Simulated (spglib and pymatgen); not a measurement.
Simulated powder pattern, Co Kα, λ = 1.79026 Å (kinematic, ideal powder, no thermal factors, no anomalous dispersion; the 14 strongest lines at most, above 1 %, up to 2θ = 90°):

```tsv
2θ (°)	I/Imax (%)
19.20	6.4
27.55	27
34.24	100
35.21	77
43.98	6.5
44.50	7.5
49.93	29
57.32	7.1
60.05	6.6
61.32	19
61.95	30
70.98	24
72.15	12
82.90	14
```

Q: Pick the candidate that matches the pattern.
A. InAs, F-43m (No. 216), a = b = c = 6.1071 Å, α = β = γ = 90.00°
B. RbCl, Pm-3m (No. 221), a = b = c = 3.9360 Å, α = β = γ = 90.00°
C. RbBr, Fm-3m (No. 225), a = b = c = 6.9119 Å, α = β = γ = 90.00°
D. Rb3As, P6₃/mmc (No. 194), a = b = 6.0809 Å, c = 10.7327 Å, α = β = 90.00°, γ = 120.00°

A: D, Rb3As, P6₃/mmc (No. 194), a = b = 6.0809 Å, c = 10.7327 Å, α = β = 90.00°, γ = 120.00°

Other candidates: RbBr, DFT-relaxed, Materials Project mp-22867; InAs, DFT-relaxed, Materials Project mp-20305; RbCl, DFT-relaxed, Materials Project mp-23299.

Structure: Materials Project mp-7898, relaxed with DFT. By spglib and pymatgen, symprec 0.01 Å.
